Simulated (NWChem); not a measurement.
Sb4 cation, doublet; SMILES of the neutral closed-shell parent [Sb]12[Sb]3[Sb]1[Sb]23

```xyz
4

Sb     1.0852     1.0852    -0.9057
Sb    -1.0852    -1.0852    -0.9057
Sb     1.0852    -1.0852     0.9057
Sb    -1.0852     1.0852     0.9057
```
Atoms are numbered in this order, from 1.

Program: NWChem. Spin-unrestricted. Medium grid unless said otherwise, to which SCAN and Minnesota functionals are sensitive. In the optimisation the excess spin sits in a1 (D2d, its own frame). All runs use the structure optimised with PBE-D3(BJ)/def2-SVP, spin-unrestricted. Not confirmed as a minimum by frequencies. This spin state was assumed; another may lie lower. No stability test was run on the SCF state. def2 effective core potentials on Sb; no spin-orbit coupling. Total energies of different functionals are on different scales.

```json
[
 {"level": "B3LYP/def2-SVP", "energy (Ha)": "-961.1832", "highest occupied level (eV)": "(withheld)", "lowest empty minus highest occupied level, either spin (eV)": "(withheld)", "<S²>": "0.757"},
 {"level": "PBE/def2-SVP", "energy (Ha)": "-960.8737", "highest occupied level (eV)": "-9.98", "lowest empty minus highest occupied level, either spin (eV)": "0.47", "<S²>": "0.753"},
 {"level": "M06-L/def2-SVP", "energy (Ha)": "-961.5427", "highest occupied level (eV)": "-9.88", "lowest empty minus highest occupied level, either spin (eV)": "0.46", "<S²>": "0.752"},
 {"level": "LC-wPBE (HJS exchange hole, range parameter 0.4 per bohr)/def2-SVP", "energy (Ha)": "-960.9629", "highest occupied level (eV)": "-13.03", "lowest empty minus highest occupied level, either spin (eV)": "5.95", "<S²>": "0.785"},
 {"level": "PW6B95/def2-SVP", "energy (Ha)": "-961.4667", "highest occupied level (eV)": "-10.77", "lowest empty minus highest occupied level, either spin (eV)": "1.91", "<S²>": "0.757"},
 {"level": "r2SCAN0/def2-SVP", "energy (Ha)": "-961.1197", "highest occupied level (eV)": "-11.11", "lowest empty minus highest occupied level, either spin (eV)": "2.21", "<S²>": "0.770"},
 {"level": "SCAN/def2-SVP", "energy (Ha)": "-961.2017", "highest occupied level (eV)": "-10.32", "lowest empty minus highest occupied level, either spin (eV)": "0.72", "<S²>": "0.760"},
 {"level": "LRC-wPBEh/def2-SVP", "energy (Ha)": "-960.9183", "highest occupied level (eV)": "-12.46", "lowest empty minus highest occupied level, either spin (eV)": "5.10", "<S²>": "0.769"}
]
```

Problem. Some entries are withheld; supply them.

Solution. 
- B3LYP/def2-SVP, highest occupied level (eV): -10.56
- B3LYP/def2-SVP, lowest empty minus highest occupied level, either spin (eV): 1.52
